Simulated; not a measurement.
# Y$_{2}$Si: a form to analyse

Given:

```yaml
crystal:
  lattice:
    - [5.10050, 0.00000, 0.00000]
    - [-2.55025, 4.41717, 0.00000]
    - [0.00000, 0.00000, 6.35736]
  atoms:
    - { symbol: Si, position: [0.33333, 0.66667, 0.25000] }
    - { symbol: Si, position: [0.66667, 0.33333, 0.75000] }
    - { symbol: Y, position: [0.00000, 0.00000, 0.00000] }
    - { symbol: Y, position: [0.00000, 0.00000, 0.50000] }
    - { symbol: Y, position: [0.33333, 0.66667, 0.75000] }
    - { symbol: Y, position: [0.66667, 0.33333, 0.25000] }
```

Question: What is the symmetry of this crystal? Give space group, standard cell and sites.

Answer: Hexagonal, point group 6/mmm, Pearson symbol hP6; the primitive cell holds 6 atoms. Sites, in one of the equivalent choices of origin:

Space group P6₃/mmc (No. 194); a = b = 5.1005 Å, c = 6.3574 Å, α = β = 90.00°, γ = 120.00°

```csv
atom,site,symmetry,x,y,z
Si,2c,-6m2,0.3333,0.6667,0.2500
Y,2a,-3m.,0.0000,0.0000,0.0000
Y,2d,-6m2,0.6667,0.3333,0.2500
```

Cell and atoms are relaxed ones (PBE, not spin-polarised, no dispersion term). The cell is a decorated prototype, which may or may not be a known phase. Worked out with spglib and pymatgen to 0.01 Å.
